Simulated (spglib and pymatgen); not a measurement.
## ZnPbO₃ structure problem

```cif
data_O18Pb6Zn6
_chemical_formula_sum 'Zn6 Pb6 O18'
_space_group_name_H-M_alt 'R3c :H'
_space_group_IT_number 161
_space_group_name_Hall 'R 3 -2"c'
_cell_length_a 5.51679
_cell_length_b 5.51679
_cell_length_c 14.62110
_cell_angle_alpha 90.000
_cell_angle_beta 90.000
_cell_angle_gamma 120.000
loop_
_atom_site_label
_atom_site_type_symbol
_atom_site_symmetry_multiplicity
_atom_site_Wyckoff_symbol
_atom_site_fract_x
_atom_site_fract_y
_atom_site_fract_z
_atom_site_occupancy
Zn1 Zn 6 a 0.00000 0.00000 0.00004 1
Pb1 Pb 6 a 0.00000 0.00000 0.28224 1
O1 O 18 b 0.37429 0.02589 0.22234 1
```

### Question
Treat the ions as point charges Zn +2, Pb +4, O -2: what are the Madelung potentials and the lattice sum per formula unit?

### Answer
Ewald energy -170.93 eV per ZnPbO3 (-16492 kJ/mol). Potentials: Zn (6a) -25.26 V, Pb (6a) -38.88 V, O (18b) 22.63 V (zero of potential: the cell average). This is the point-charge term alone, without repulsion, polarisation or covalency.

Coordinates from mp-1078329 of the Materials Project (computed, not measured). By spglib and pymatgen, symprec 0.01 Å.
